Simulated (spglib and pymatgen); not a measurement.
Space group Pnma (No. 62); a = 8.7717 Å, b = 2.8441 Å, c = 10.5891 Å, α = 90.00°, β = 90.00°, γ = 90.00°

```
atom  site  symmetry       x       y       z
----  ----  --------  ------  ------  ------
V       4c       .m.  0.0417  0.7500  0.3762
V       4c       .m.  0.4024  0.2500  0.4025
O       4c       .m.  0.1957  0.2500  0.3606
O       4c       .m.  0.1138  0.2500  0.0182
O       4c       .m.  0.0311  0.2500  0.7874
O       4c       .m.  0.4195  0.2500  0.0692
```

Task: Generate every atomic position in the conventional cell.

Result: 24 atoms, in fractional coordinates:

```json
[
 {"atom": "V", "x": "0.0417", "y": "0.7500", "z": "0.3762"},
 {"atom": "V", "x": "0.4583", "y": "0.2500", "z": "0.8762"},
 {"atom": "V", "x": "0.5417", "y": "0.7500", "z": "0.1238"},
 {"atom": "V", "x": "0.9583", "y": "0.2500", "z": "0.6238"},
 {"atom": "V", "x": "0.0976", "y": "0.7500", "z": "0.9025"},
 {"atom": "V", "x": "0.4024", "y": "0.2500", "z": "0.4025"},
 {"atom": "V", "x": "0.5976", "y": "0.7500", "z": "0.5975"},
 {"atom": "V", "x": "0.9024", "y": "0.2500", "z": "0.0975"},
 {"atom": "O", "x": "0.1957", "y": "0.2500", "z": "0.3606"},
 {"atom": "O", "x": "0.3043", "y": "0.7500", "z": "0.8606"},
 {"atom": "O", "x": "0.6957", "y": "0.2500", "z": "0.1394"},
 {"atom": "O", "x": "0.8043", "y": "0.7500", "z": "0.6394"},
 {"atom": "O", "x": "0.1138", "y": "0.2500", "z": "0.0182"},
 {"atom": "O", "x": "0.3862", "y": "0.7500", "z": "0.5182"},
 {"atom": "O", "x": "0.6138", "y": "0.2500", "z": "0.4818"},
 {"atom": "O", "x": "0.8862", "y": "0.7500", "z": "0.9818"},
 {"atom": "O", "x": "0.0311", "y": "0.2500", "z": "0.7874"},
 {"atom": "O", "x": "0.4689", "y": "0.7500", "z": "0.2874"},
 {"atom": "O", "x": "0.5311", "y": "0.2500", "z": "0.7126"},
 {"atom": "O", "x": "0.9689", "y": "0.7500", "z": "0.2126"},
 {"atom": "O", "x": "0.0805", "y": "0.7500", "z": "0.5692"},
 {"atom": "O", "x": "0.4195", "y": "0.2500", "z": "0.0692"},
 {"atom": "O", "x": "0.5805", "y": "0.7500", "z": "0.9308"},
 {"atom": "O", "x": "0.9195", "y": "0.2500", "z": "0.4308"}
]
```

Structure: Materials Project mp-1190609, relaxed with DFT. (spglib and pymatgen; tolerance 0.01 Å.)
